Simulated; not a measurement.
This cell was written in a non-standard basis with a shifted origin.

```yaml
crystal:
  lattice:
    - [2.67359, 4.63079, 3.80666]
    - [2.67359, 4.63079, 0.00000]
    - [-2.67359, 4.63079, 3.80666]
  atoms:
    - { symbol: Ru, position: [0.08642, 0.61970, 0.22917] }
    - { symbol: Ru, position: [0.08642, 0.11970, 0.22917] }
    - { symbol: Ru, position: [0.58642, 0.11970, 0.72917] }
    - { symbol: Si, position: [0.58642, 0.61970, 0.72917] }
    - { symbol: Si, position: [0.41975, 0.45303, 0.39583] }
    - { symbol: Si, position: [0.75309, 0.78637, 0.06250] }
```

Question: Find the space group, the conventional cell and the occupied Wyckoff positions.

Answer: Hexagonal, point group 6/mmm, Pearson symbol hP6; the primitive cell holds 6 atoms. Sites, in one of the equivalent choices of origin:

Space group P6/mmm (No. 191); a = b = 5.3472 Å, c = 3.8067 Å, α = β = 90.00°, γ = 120.00°

| atom | site | symmetry | x | y | z |
|---|---|---|---|---|---|
| Ru | 3f | mmm | 0.0000 | 0.5000 | 0.0000 |
| Si | 1a | 6/mmm | 0.0000 | 0.0000 | 0.0000 |
| Si | 2d | -6m2 | 0.3333 | 0.6667 | 0.5000 |

Cell and atoms are relaxed ones (PBE, not spin-polarised, no dispersion term). This is a model phase: the elements were set into a structure type, and it need not exist. By spglib and pymatgen, symprec 0.01 Å.
